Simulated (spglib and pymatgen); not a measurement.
```cif
data_Ga4Ge8Na4O24
_chemical_formula_sum 'Na4 Ga4 Ge8 O24'
_space_group_name_H-M_alt 'C2/c'
_space_group_IT_number 15
_space_group_name_Hall '-C 2yc'
_cell_length_a 10.09072
_cell_length_b 8.94099
_cell_length_c 5.55866
_cell_angle_alpha 90.000
_cell_angle_beta 107.767
_cell_angle_gamma 90.000
loop_
_atom_site_label
_atom_site_type_symbol
_atom_site_symmetry_multiplicity
_atom_site_Wyckoff_symbol
_atom_site_fract_x
_atom_site_fract_y
_atom_site_fract_z
_atom_site_occupancy
Na1 Na 4 e 0.00000 0.69801 0.25000 1
Ga1 Ga 4 e 0.00000 0.09473 0.25000 1
Ge1 Ge 8 f 0.21173 0.40455 0.27582 1
O1 O 8 f 0.14292 0.22620 0.19604 1
O2 O 8 f 0.10342 0.08080 0.62686 1
O3 O 8 f 0.36265 0.00954 0.50804 1
```

### Question
Treat the ions as point charges Na +1, Ga +3, Ge +4, O -2: what are the Madelung potentials and the lattice sum per formula unit?

### Answer
Ewald energy -392.46 eV per NaGa(GeO3)2 (-37866 kJ/mol). Potentials: Na (4e) -13.82 V, Ga (4e) -35.47 V, Ge (8f) -43.97 V, O (8f at 0.143, 0.226, 0.196) 25.29 V, O (8f at 0.103, 0.081, 0.627) 25.56 V, O (8f at 0.363, 0.010, 0.508) 27.38 V (zero of potential: the cell average). This is the point-charge term alone, without repulsion, polarisation or covalency.

Structure: Materials Project mp-1020596, relaxed with DFT. (spglib and pymatgen; tolerance 0.01 Å.)
